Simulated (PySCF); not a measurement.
Gas-phase reaction: 3 Cl + 2 H + C3H4 (allene) → 3 CH2Cl

Computed with PySCF and rigid-rotor harmonic-oscillator thermochemistry at 1 bar. † marks an energy on the PBE0/def2-TZVP geometry and frequencies; other levels use their own. CCSD(T) freezes the core. Open shells (unrestricted): Cl (multiplicity 2), H (multiplicity 2), CH2Cl (multiplicity 2); the rest are closed-shell singlets. Spin-orbit splitting is ignored; it lowers the true energy and changes the entropy of Cl. CH2Cl: computed as isolated molecules; such fragments, hydroxides, amides, oligomers or adducts are transient or little studied in the gas. CCSD(T) isn't extrapolated to the basis-set limit.

HF/def2-TZVP† gives ΔH°(298 K) = -461 kJ.

### Question
What do CCSD(T)/def2-SVP†, LDA/def2-TZVP†, PBE0/def2-TZVP give?

### Answer
CCSD(T)/def2-SVP†: -545 kJ; LDA/def2-TZVP†: -799 kJ; PBE0/def2-TZVP: -678 kJ. For scale, ΔH°(298 K) is -461 kJ at this level, -658 kJ at ωB97M-V/def2-TZVP†, and runs from -799 to -446 kJ over the 20 levels computed.
